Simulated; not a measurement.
# Al(100) / 3 layers Au(100) / Al(100): resistance against film thickness, part 2 of 2

How does the resistance across the layers grow with the film in Al(100) / 3 layers Au(100) / Al(100)?

unnamed code; plane-wave DFT, PBEsol, PAW files; ballistic transport by layer matching (Landauer), zero bias; PAW set soft_1.

So far. Step 2 (With 3 layers): The lead's potential steps by 25 meV from period to period, which the log calls too much for a lead. The program estimates the junction's conductance to 8.6 % from the k-mesh, 0.2 % from the leads' distance from neutral and 7.8 % from their steps. Step 3 (With 5 layers, film layers 5): The conductance of the junction is 4.6e14 S/m², 15 % under the 5.4e14 S/m² of the last finished run, no more than the error estimates, leads' steps apart, of 8.6 and 9 % together.

**4. With 6 layers, film layers 6**

The stack now holds 6 film layers; the k-mesh follows the cell, and the energies span -0.27 to 0.27 eV.

System of this step: Al(100) / 6 layers Au(100) / Al(100). The cell holds 14 atoms: 8 Al and 6 Au. Its edges and angles: a = 2.862 Å, b = 2.862 Å, c = 28.610 Å, α = 90.0°, β = 90.0°, γ = 90.0°. It derives from Al and Au. Regions: lead, 8 atoms (8 Al); films, 6 atoms (6 Au). The structure is stacked along c, and the current runs across the ab planes.

The input, input.yaml:

```yaml
crystal:
  lattice:
    - [2.862347037, 0.0, 0.0]
    - [0.0, 2.862347037, 0.0]
    - [0.0, 0.0, 28.6103536123]
  atoms:
    - { symbol: Al, position: [0.0, 0.0, 0.0353715481] }
    - { symbol: Al, position: [0.5, 0.5, 0.1061146444] }
    - { symbol: Al, position: [0.0, 0.0, 0.1768577407] }
    - { symbol: Al, position: [0.5, 0.5, 0.247600837] }
    - { symbol: Au, position: [0.0, 0.0, 0.3191436542] }
    - { symbol: Au, position: [0.5, 0.5, 0.3914861925] }
    - { symbol: Au, position: [0.0, 0.0, 0.4638287308] }
    - { symbol: Au, position: [0.5, 0.5, 0.5361712692] }
    - { symbol: Au, position: [0.0, 0.0, 0.6085138075] }
    - { symbol: Au, position: [0.5, 0.5, 0.6808563458] }
    - { symbol: Al, position: [0.0, 0.0, 0.752399163] }
    - { symbol: Al, position: [0.5, 0.5, 0.8231422593] }
    - { symbol: Al, position: [0.0, 0.0, 0.8938853556] }
    - { symbol: Al, position: [0.5, 0.5, 0.9646284519] }
kpoints:
  mp_grid: { grid: [13, 13, 1] }
hamiltonian:
  xc: pbesol
  pseudopotentials: { kind: paw, paw: { folder: soft_1 }, xc_functional: pbe }
scf:
  occupations: { method: fermi_dirac, width: 0.1 }
output:
  transmission:
    leads: [[0, 1]]
    kmesh: [26, 26]
    e_range: [-0.27, 0.27]
    de: 0.036
  write_potential: true
  write_density: true
  volumetric_format: npy
```

The run is started by

```console
dft run input.yaml --threads 4 --pin off --max-ram 8192MiB --backend cpu --events-out ev --progress --plain --runs-dir out
```

Numbers of over 12 decimals in the logs are rounded to 6 here.

The log of the run:

```text
[...]
Crystal: 14 atoms, lattice volume = 234.406 Å³
Basis set: ecut = 420 eV, 4587 PW (Γ)
Bands: 83, of which v1, the nominal top of the filled ones, is band 69 counted from 1 (68 counted from 0)
Symmetry: 16 space group operations
[...]
k-points: 28 of 169
[...]
--- Transmission ---
  basis      : 69 plane waves across, 39 finite elements along
  points     : 105, standing for a mesh of 26 x 26
[...]
filled         : 1.6 meV over the level at which it is neutral
    channels       : 1.628698e0 a spin
[...]
slowest decay  : 0.0249 /Å at (0.5000, 0.4615)
  junction   : crystal 0 to crystal 0, 0.70 to 27.28 Å
    transmission   : 5.153546e-1 a spin
[...]
resistance     : 1.3994e-3 Ω µm² beyond half of each lead's own
[key lines of the parts left out:]
SCF converged after 12 iterations
Free energy (F): -82250.048745 eV
Fermi energy:    13.440198 eV
```

Run time: 63 s. Hardware: 4 threads of Arm Neoverse V1, shared host; peak memory 0.94 GiB; 4 min of CPU time.

Numbers from this step:

- free energy: -82250.0487 eV
- energy at zero smearing: -82249.9642 eV
- Fermi energy: 13.44 eV
- step of the lead's potential: 36.1 meV
- estimated errors of the lead's conductance: 0, 5.5, 0 % (band edges, k-mesh, distance from neutral)
- lead conductance per cell: 1.620 G₀
- conductance of the junction: 4.87e14 S/m²
- junction conductance per cell: 0.5153 G₀
- estimated errors of the junction's conductance: 0.1, 0, 10.2, 17.8, 0 % (energy step, band edges, k-mesh, leads' steps, distance from neutral)
- area resistance that the stack adds (contact term taken off, spin by spin): 1.399 fΩ m²

Per spin. The transmission, zone mean by energy, zero at the Fermi level:

```tsv
energy (eV)	transmission, zone mean
-0.270	0.465
-0.234	0.495
-0.198	0.500
-0.162	0.487
-0.126	0.493
-0.090	0.514
-0.054	0.510
-0.018	0.514
0.018	0.515
0.054	0.515
0.090	0.516
0.126	0.536
0.162	0.542
0.198	0.546
0.234	0.575
0.270	0.563
```

The conductance of the junction is 4.9e14 S/m², 6.2 % over the 4.6e14 S/m² of the last finished run, within the error estimates, leads' steps apart, of 9 and 10 %. The estimate from the leads' steps, 18 %, is larger still.

**5. With 8 layers, film layers 8**

The stack now holds 8 film layers; the k-mesh follows the cell, and the energies span -0.27 to 0.27 eV.

System of this step: Al(100) / 8 layers Au(100) / Al(100). The cell holds 16 atoms: 8 Al and 8 Au. Its edges and angles: a = 2.862 Å, b = 2.862 Å, c = 32.750 Å, α = 90.0°, β = 90.0°, γ = 90.0°. It derives from Al and Au. Regions: lead, 8 atoms (8 Al); films, 8 atoms (8 Au). The structure is stacked along c, and the current runs across the ab planes.

input.yaml, the sections that differ from step 4:

```yaml
crystal:
  lattice:
    - [2.862347037, 0.0, 0.0]
    - [0.0, 2.862347037, 0.0]
    - [0.0, 0.0, 32.7498448164]
  atoms:
    - { symbol: Al, position: [0.0, 0.0, 0.0309006808] }
    - { symbol: Al, position: [0.5, 0.5, 0.0927020423] }
    - { symbol: Al, position: [0.0, 0.0, 0.1545034039] }
    - { symbol: Al, position: [0.5, 0.5, 0.2163047654] }
    - { symbol: Au, position: [0.0, 0.0, 0.2788047654] }
    - { symbol: Au, position: [0.5, 0.5, 0.3420034039] }
    - { symbol: Au, position: [0.0, 0.0, 0.4052020423] }
    - { symbol: Au, position: [0.5, 0.5, 0.4684006808] }
    - { symbol: Au, position: [0.0, 0.0, 0.5315993192] }
    - { symbol: Au, position: [0.5, 0.5, 0.5947979577] }
    - { symbol: Au, position: [0.0, 0.0, 0.6579965961] }
    - { symbol: Au, position: [0.5, 0.5, 0.7211952346] }
    - { symbol: Al, position: [0.0, 0.0, 0.7836952346] }
    - { symbol: Al, position: [0.5, 0.5, 0.8454965961] }
    - { symbol: Al, position: [0.0, 0.0, 0.9072979577] }
    - { symbol: Al, position: [0.5, 0.5, 0.9690993192] }
# kpoints, hamiltonian, scf, output: as in step 4
```

The log of the run:

```text
[...]
Crystal: 16 atoms, lattice volume = 268.320 Å³
Basis set: ecut = 420 eV, 5257 PW (Γ)
Bands: 106, of which v1, the nominal top of the filled ones, is band 88 counted from 1 (87 counted from 0)
Symmetry: 16 space group operations
[...]
k-points: 28 of 169
[...]
--- Transmission ---
  basis      : 69 plane waves across, 45 finite elements along
  points     : 105, standing for a mesh of 26 x 26
[...]
filled         : 14.5 meV under the level at which it is neutral
    channels       : 1.628698e0 a spin
[...]
slowest decay  : 0.0262 /Å at (0.5000, 0.4615)
  junction   : crystal 0 to crystal 0, 0.70 to 31.42 Å
    transmission   : 4.760599e-1 a spin
[...]
resistance     : 1.5923e-3 Ω µm² beyond half of each lead's own
[key lines of the parts left out:]
SCF converged after 13 iterations
Free energy (F): -108267.746356 eV
Fermi energy:    14.318254 eV
```

Run time: 79 s. Hardware: 4 threads; peak memory 1.2 GiB; 4.9 min of CPU time.

This step gave:

```yaml
free_energy: -108267.7464 eV
energy_at_zero_smearing: -108267.6551 eV
fermi_energy: 14.32 eV
step_of_the_lead_s_potential: 34.9 meV
estimated_errors_of_the_lead_s_conductance: 0, 5.4, 0.1 % (band edges, k-mesh, distance from neutral)
lead_conductance_per_cell: 1.619 G₀
conductance_of_the_junction: 4.45e14 S/m²
junction_conductance_per_cell: 0.4709 G₀
estimated_errors_of_the_junction_s_conductance: 0, 0, 10.9, 100.7, 0.1 % (energy step, band edges, k-mesh, leads' steps, distance from neutral)
area_resistance_that_the_stack_adds_contact_term_taken_off_spin_by_spin: 1.592 fΩ m²
```

Per spin. Table of transmission, zone mean by energy, zero at the Fermi level:

```tsv
energy (eV)	transmission, zone mean
-0.270	0.430
-0.234	0.450
-0.198	0.462
-0.162	0.453
-0.126	0.435
-0.090	0.445
-0.054	0.458
-0.018	0.471
0.018	0.476
0.054	0.469
0.090	0.463
0.126	0.490
0.162	0.480
0.198	0.492
0.234	0.507
0.270	0.519
```

The conductance of the junction is 4.5e14 S/m², 8.6 % under the 4.9e14 S/m² of the last finished run, within the error estimates, leads' steps apart, of 10 and 11 %. The estimate from the leads' steps, 101 %, is larger still.

**6. With 10 layers, film layers 10**

The stack now holds 10 film layers; the k-mesh follows the cell, and the energies span -0.27 to 0.27 eV.

System of this step: Al(100) / 10 layers Au(100) / Al(100). The cell holds 18 atoms: 8 Al and 10 Au. Its edges and angles: a = 2.862 Å, b = 2.862 Å, c = 36.889 Å, α = 90.0°, β = 90.0°, γ = 90.0°. It derives from Al and Au. Regions: lead, 8 atoms (8 Al); films, 10 atoms (10 Au). The structure is stacked along c, and the current runs across the ab planes.

input.yaml, the sections that differ from step 5:

```yaml
crystal:
  lattice:
    - [2.862347037, 0.0, 0.0]
    - [0.0, 2.862347037, 0.0]
    - [0.0, 0.0, 36.8893360204]
  atoms:
    - { symbol: Al, position: [0.0, 0.0, 0.0274331991] }
    - { symbol: Al, position: [0.5, 0.5, 0.0822995973] }
    - { symbol: Al, position: [0.0, 0.0, 0.1371659955] }
    - { symbol: Al, position: [0.5, 0.5, 0.1920323938] }
    - { symbol: Au, position: [0.0, 0.0, 0.2475190336] }
    - { symbol: Au, position: [0.5, 0.5, 0.303625915] }
    - { symbol: Au, position: [0.0, 0.0, 0.3597327964] }
    - { symbol: Au, position: [0.5, 0.5, 0.4158396779] }
    - { symbol: Au, position: [0.0, 0.0, 0.4719465593] }
    - { symbol: Au, position: [0.5, 0.5, 0.5280534407] }
    - { symbol: Au, position: [0.0, 0.0, 0.5841603221] }
    - { symbol: Au, position: [0.5, 0.5, 0.6402672036] }
    - { symbol: Au, position: [0.0, 0.0, 0.696374085] }
    - { symbol: Au, position: [0.5, 0.5, 0.7524809664] }
    - { symbol: Al, position: [0.0, 0.0, 0.8079676062] }
    - { symbol: Al, position: [0.5, 0.5, 0.8628340045] }
    - { symbol: Al, position: [0.0, 0.0, 0.9177004027] }
    - { symbol: Al, position: [0.5, 0.5, 0.9725668009] }
# kpoints, hamiltonian, scf, output: as in step 5
```

The log of the run:

```text
[...]
Crystal: 18 atoms, lattice volume = 302.235 Å³
Basis set: ecut = 420 eV, 5911 PW (Γ)
Bands: 129, of which v1, the nominal top of the filled ones, is band 107 counted from 1 (106 counted from 0)
Symmetry: 16 space group operations
[...]
k-points: 28 of 169
[...]
--- Transmission ---
  basis      : 69 plane waves across, 52 finite elements along
  points     : 105, standing for a mesh of 26 x 26
[...]
filled         : 9.5 meV under the level at which it is neutral
    channels       : 1.628698e0 a spin
[...]
slowest decay  : 0.0259 /Å at (0.5000, 0.4615)
  junction   : crystal 0 to crystal 0, 0.70 to 35.56 Å
    transmission   : 4.722852e-1 a spin
[...]
resistance     : 1.5854e-3 Ω µm² beyond half of each lead's own
[key lines of the parts left out:]
SCF converged after 13 iterations
Free energy (F): -134285.446294 eV
Fermi energy:    15.026058 eV
```

Wall time 96 s (4 threads); peak memory 1.5 GiB.

This step gave:

```
free energy                                                                : -134285.4463 eV
energy at zero smearing                                                    : -134285.3513 eV
Fermi energy                                                               : 15.03 eV
step of the lead's potential                                               : 35.8 meV
estimated errors of the lead's conductance                                 : 0, 5.5, 0 % (band edges, k-mesh, distance from neutral)
conductance of the junction                                                : 4.47e14 S/m²
junction conductance per cell                                              : 0.4724 G₀
estimated errors of the junction's conductance                             : 0.1, 0.9, 10.9, 28.5, 0.2 % (energy step, band edges, k-mesh, leads' steps, distance from neutral)
area resistance that the stack adds (contact term taken off, spin by spin) : 1.585 fΩ m²
```

Per spin. The transmission, zone mean by energy, zero at the Fermi level:

```tsv
energy (eV)	transmission, zone mean
-0.270	0.445
-0.234	0.454
-0.198	0.457
-0.162	0.434
-0.126	0.439
-0.090	0.470
-0.054	0.457
-0.018	0.483
0.018	0.472
0.054	0.474
0.090	0.486
0.126	0.488
0.162	0.483
0.198	0.495
0.234	0.496
0.270	0.519
```

The conductance of the junction is 4.5e14 S/m², 0.32 % over the 4.5e14 S/m² of the last finished run, within the error estimates, leads' steps apart, of 11 and 11 %. The estimate from the leads' steps, 28 %, is larger still.

**7. All levels side by side**

Times are for 4 threads of Arm Neoverse V1, shared host. The series side by side:

```tsv
no.	film layers	area resistance that the stack adds (contact term taken off, spin by spin) (fΩ m²)	conductance of the junction (S/m²)	time	memory (GiB)
1	3	1.208	5.37e14	1.9 min	0.70
2	5	1.527	4.59e14	60 s	0.91
3	6	1.399	4.87e14	63 s	0.94
4	8	1.592	4.45e14	79 s	1.2
5	10	1.585	4.47e14	96 s	1.5
```

**8. With 5 layers**

The same run once more with an input made wrong on purpose.

This step: plane-wave DFT, PBEsol, PAW files; ballistic transport by layer matching (Landauer), zero bias; changed: output.transmission.e_range = [1, -1], scf.max_iter = 80.

System of this step: Al(100) / 5 layers Au(100) / Al(100). The cell holds 14 atoms: 9 Al and 5 Au. Cell: a = 2.862 Å, b = 2.862 Å, c = 28.565 Å, α = 90.0°, β = 90.0°, γ = 90.0°. It derives from Al and Au. Regions: lead, 9 atoms (9 Al); films, 5 atoms (5 Au). The structure is stacked along c, and the current runs across the ab planes.

The input, input.yaml:

```yaml
crystal:
  lattice:
    - [2.862347037, 0.0, 0.0]
    - [0.0, 2.862347037, 0.0]
    - [0.0, 0.0, 28.5645930102]
  atoms:
    - { symbol: Al, position: [0.0, 0.0, 0.0354282135] }
    - { symbol: Al, position: [0.5, 0.5, 0.1062846405] }
    - { symbol: Al, position: [0.0, 0.0, 0.1771410676] }
    - { symbol: Al, position: [0.5, 0.5, 0.2479974946] }
    - { symbol: Au, position: [0.0, 0.0, 0.3196549238] }
    - { symbol: Au, position: [0.5, 0.5, 0.3921133551] }
    - { symbol: Au, position: [0.0, 0.0, 0.4645717865] }
    - { symbol: Au, position: [0.5, 0.5, 0.5370302179] }
    - { symbol: Au, position: [0.0, 0.0, 0.6094886492] }
    - { symbol: Al, position: [0.5, 0.5, 0.6811460784] }
    - { symbol: Al, position: [0.0, 0.0, 0.7520025054] }
    - { symbol: Al, position: [0.5, 0.5, 0.8228589324] }
    - { symbol: Al, position: [0.0, 0.0, 0.8937153595] }
    - { symbol: Al, position: [0.5, 0.5, 0.9645717865] }
kpoints:
  mp_grid: { grid: [13, 13, 1] }
hamiltonian:
  xc: pbesol
  pseudopotentials: { kind: paw, paw: { folder: soft_1 }, xc_functional: pbe }
scf:
  occupations: { method: fermi_dirac, width: 0.1 }
  max_iter: 80
output:
  transmission: { leads: [[0, 1]], kmesh: [26, 26], e_range: [1, -1], de: 0.036 }
  write_potential: true
  write_density: true
  volumetric_format: npy
```

The log of the run:

```text
Error: invalid value for `output.transmission.e_range`: [1, -1] eV must be finite with min < max
```

The job ended after 0.12 s (4 threads; peak memory 0.078 GiB).

The run ended with an error.

The program's message: “Error: invalid value for `output.transmission.e_range`: [1, -1] eV must be finite with min < max”

The change that led to it: output.transmission.e_range = [1, -1].

**9. Results**

```yaml
area_resistance_3_layers: 1.21 fΩ m²
area_resistance_5_layers: 1.53 fΩ m²
area_resistance_6_layers: 1.40 fΩ m²
area_resistance_8_layers: 1.59 fΩ m²
area_resistance_10_layers: 1.59 fΩ m²
```

**Reading.** The stack adds 1.2 fΩ m² with 3 layers and 1.6 fΩ m² with 10. From 5 layers on no step exceeds the two runs' error estimates together, as expected where only the two interfaces scatter; half the mean, 0.76 fΩ m², is a rough coherent figure for one interface. Atoms sit on ideal sites and aren't relaxed. Spin-orbit coupling is left out, which matters for Au. A lead's potential steps by up to 36 meV from period to period, which the log calls too much, so longer leads could move the result. The program's error estimates for the conductances, leads' steps apart, run from 8.6 to 11 %. The program's estimate of the error from the leads' steps alone runs to 101 %. Au(100) is compressed by 0.74 % in plane to fit Al(100), at its own atomic volume.

[Logs are printed without paths, hosts, clocks, repeated set-up lines and the standing remarks that a program may print on its own settings, such as how far it seeks lower states.]

[Hosts, paths, dates, database ids (printed as entryN), source tags and the programs' standing remarks are cut or masked in the printed files.]
